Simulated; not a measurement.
Unnamed-code run on CuZn (P4mm, 2 atoms in the cell): self-consistent single point.

Level of theory: PBE, PAW files (plane waves; the unnamed code).

```
CuZn
1.0
    2.94115     0.00000     0.00000
    0.00000     2.94115     0.00000
    0.00000     0.00000     2.94115
Zn Cu
1 1
Direct
  0.50000   0.50000   0.51700
  0.00000   0.00000   0.00000
```

Reference input (self-consistent single point, DFT, PBE, plane waves, PAW files): basis.ecutwfc = 420 eV; kpoints.mp_grid.grid = 11 11 11; hamiltonian.xc = pbe; hamiltonian.pseudopotentials = {kind: paw} (the program's default PAW files); scf.occupations.method = gaussian; scf.occupations.width = 0.1 eV. This run's input differs from it in these lines:

Input for the unnamed code:
```diff
@@ -11,3 +11,3 @@
 kpoints:
-  mp_grid: { grid: [11, 11, 11] }
+  mp_grid: { grid: [18, 18, 18] }
 hamiltonian:
@@ -16,3 +16,3 @@
 scf:
-  occupations: { method: gaussian, width: 0.1 }
+  occupations: { method: methfessel_paxton, width: 1.0 }
 output:
```

Output (repeated stretches shortened):

```
SCF iter   1: F=—  HF=-9946.246406 eV  |F-HF|=—  |Δ(HF+E_count)|=         —  Δρ=2.86e-1  dr2=1.39e1  ethr=3.10e-3  ⟨swp⟩=4.2  Hψ=50071  notcnv=0
all-band conjugate gradients solve this SCF's bands
preconditioner: auto → none
SCF iter   2: F=—  HF=-9945.094715 eV  |F-HF|=—  |Δ(HF+E_count)|=    1.15e0  S|Δr|=    0.00e0  Δρ=1.64e-1  dr2=4.98e0  ethr=3.10e-3  ⟨swp⟩=2.0  Hψ=18367  notcnv=0
   [... lines left out ...]
SCF iter   8: F=—  HF=-9944.382482 eV  |F-HF|=—  |Δ(HF+E_count)|=   2.36e-5  S|Δr|=    0.00e0  Δρ=1.12e-4  dr2=2.28e-6  ethr=4.45e-7  ⟨swp⟩=1.6  Hψ=11956  notcnv=0  defer=18
SCF iter   9: F=—  HF=-9944.382479 eV  |F-HF|=—  |Δ(HF+E_count)|=   2.95e-6  S|Δr|=    0.00e0  Δρ=1.22e-5  dr2=2.68e-8  ethr=3.23e-10  ⟨swp⟩=5.8  Hψ=51928  notcnv=0
SCF iter  10: F=-9944.382479 eV  HF=-9944.382479 eV  |F-HF|=5.89e-10  |Δ(HF+E_count)|=   3.86e-9  S|Δr|=    0.00e0  Δρ=2.17e-6  dr2=8.79e-10  ethr=8.65e-11  ⟨swp⟩=2.2  Hψ=32591  notcnv=0
SCF 1 converged in 10 iterations: F = -9944.382479 eV  dr2 = 8.79e-10
Stability not checked (fill_not_monotonic)
Free energy (F): -9944.382479 eV
Internal energy: -9944.392302 eV  (E = F + TS)
E sigma→0 (E₀):  -9944.384935 eV
Entropy (-TS):   0.009823 eV (4.911 meV/atom)
Fermi energy:    14.365013 eV
--- Forces (eV/Å), atoms counted from 1 ---
  atom   1  Zn     0.00000000     0.00000000    -0.24375306
  atom   2  Cu     0.00000000     0.00000000     0.24376777
--- Stress (GPa, compression-positive) ---
        2.879536       0.000000       0.000000
        0.000000       2.879536       0.000000
        0.000000       0.000000       2.730448
  P = ⅓ Tr σ = 2.8298 GPa (28.298 kbar)
  The stress holds the Pulay correction. Without it, at fixed plane waves, as pw.x and ABINIT print it: P = 2.6786 GPa
```

The run converged in 10 iterations. Against the reference run the free energy goes up by 3.8 meV/atom, the pressure goes from 2.72 to 2.83 GPa and the largest force hardly changes (0.246 to 0.244 eV/Å).

The starting cell has typed, rounded lattice constants, without a prior relaxation at this level. Its lattice was rescaled by up to half a per cent. One atom was moved a little off its site on purpose. Spin polarisation is off. The unnamed code's pressure includes its estimate of the finite-basis (Pulay) stress.
